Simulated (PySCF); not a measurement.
Gas-phase reaction: Al2F6 + 6 H2 ⇌ Al2H6 + 6 HF

Method: PySCF energies plus ideal-gas RRHO corrections (1 bar). † marks an energy on the PBE0/def2-TZVP geometry and frequencies; other levels use their own. CCSD(T) freezes the core. 6-31G* has spherical d functions here. All species are closed-shell singlets. B3LYP is the form with VWN-RPA correlation. Al2H6: computed as isolated molecules; such fragments, hydroxides, amides, oligomers or adducts are transient or little studied in the gas. CCSD(T) isn't extrapolated to the basis-set limit.

| level | ΔH°(298 K), kJ |
|---|---|
| B3LYP/6-31G* | ? |
| CCSD(T)/def2-SVP† | 1119 |
| HF/def2-TZVP† | 1096 |
| PBE/def2-TZVP† | 1048 |
| PBE0/def2-SVP† | ? |
| PBE0/def2-TZVP | ? |
| LDA/def2-TZVP† | 1048 |

Question: Complete the blanks.

Answer: 
- B3LYP/6-31G*, ΔH°(298 K), kJ: 1375
- PBE0/def2-SVP†, ΔH°(298 K), kJ: 1088
- PBE0/def2-TZVP, ΔH°(298 K), kJ: 1043
